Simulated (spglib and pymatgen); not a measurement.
## Sm3Sb4Pt7 in C2/m

```cif
data_Pt14Sb8Sm6
_chemical_formula_sum 'Sm6 Sb8 Pt14'
_space_group_name_H-M_alt 'C2/m'
_space_group_IT_number 12
_space_group_name_Hall '-C 2y'
_cell_length_a 16.57781
_cell_length_b 4.27341
_cell_length_c 10.48912
_cell_angle_alpha 90.000
_cell_angle_beta 129.023
_cell_angle_gamma 90.000
loop_
_atom_site_label
_atom_site_type_symbol
_atom_site_symmetry_multiplicity
_atom_site_Wyckoff_symbol
_atom_site_fract_x
_atom_site_fract_y
_atom_site_fract_z
_atom_site_occupancy
Sm1 Sm 2 b 0.00000 0.50000 0.00000 1
Sm2 Sm 4 i 0.17141 0.00000 0.68504 1
Sb1 Sb 4 i 0.36022 0.00000 0.59033 1
Sb2 Sb 4 i 0.17123 0.00000 0.02448 1
Pt1 Pt 4 i 0.16954 0.00000 0.26888 1
Pt2 Pt 4 i 0.37715 0.00000 0.15538 1
Pt3 Pt 2 d 0.00000 0.50000 0.50000 1
Pt4 Pt 4 i 0.01726 0.00000 0.32690 1
```

Q: How many optical modes are there at Γ, of which symmetry, and which show in IR and Raman spectra?

A: Point group 2/m, 14 atoms in the primitive cell, 42 modes. Γ = 12Ag + 6Bg + 8Au + 16Bu. Acoustic: Au + 2Bu. IR active: 7Au + 14Bu. Raman active: 12Ag + 6Bg. Silent: none. (Labels as in phonopy's character tables, standard setting.)

The structure is the DFT-relaxed one (GGA, GGA+U or r2SCAN) of Materials Project entry mp-11185. Worked out with spglib and pymatgen to 0.01 Å.
